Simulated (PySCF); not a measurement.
Gas-phase reaction: HBNH + 2 NH2 → H2BNH2 + N2H2

Computed with PySCF (xtb for GFN2) and rigid-rotor harmonic-oscillator thermochemistry at 1 bar. † marks an energy on the PBE0/def2-TZVP geometry and frequencies; other levels use their own. MP2 and CCSD(T) freeze the core. 6-31G* has spherical d functions here. Open shells (unrestricted): NH2 (multiplicity 2); the rest are closed-shell singlets. GFN2 has no spin-polarisation term. B3LYP is the form with VWN-RPA correlation. HBNH, H2BNH2: computed as isolated molecules; such fragments, hydroxides, amides, oligomers or adducts are transient or little studied in the gas. MP2 isn't extrapolated to the basis-set limit; its ΔH°(298 K) is -317.4 kJ in def2-SVP and -311.6 kJ in def2-TZVPP. CCSD(T) isn't extrapolated to the basis-set limit; its ΔH°(298 K) is -308.2 kJ in def2-SVP and -297.2 kJ in def2-TZVPP. The harmonic model lacks anharmonicity and excited electronic states, which grow with temperature; levels with a mode under 35 cm⁻¹ are left out.

```tsv
level	ΔE electronic, kJ	ΔH°(298 K), kJ	ΔS°(298 K), J/K	ΔG°(600 K), kJ
B3LYP/def2-TZVP†	-314	-289	-153	-194
CCSD(T)/def2-SVP†	-333	-308	-153	-213
GFN2-xTB	-475	-454	-153	-359
HF/6-31G*	-201	-174	-150	-81
MP2/def2-TZVPP†	-337	-312	-153	-217
PBE/def2-SVP	-370	-347	-153	-252
PBE0/def2-QZVP†	-321	-296	-153	-201
r2SCAN/def2-TZVP†	-304	-279	-153	-184
ωB97M-V/def2-TZVP†	-338	-313	-153	-218
```
ΔH° is lowest at GFN2-xTB and highest at HF/6-31G*. No reference value is set beside these.
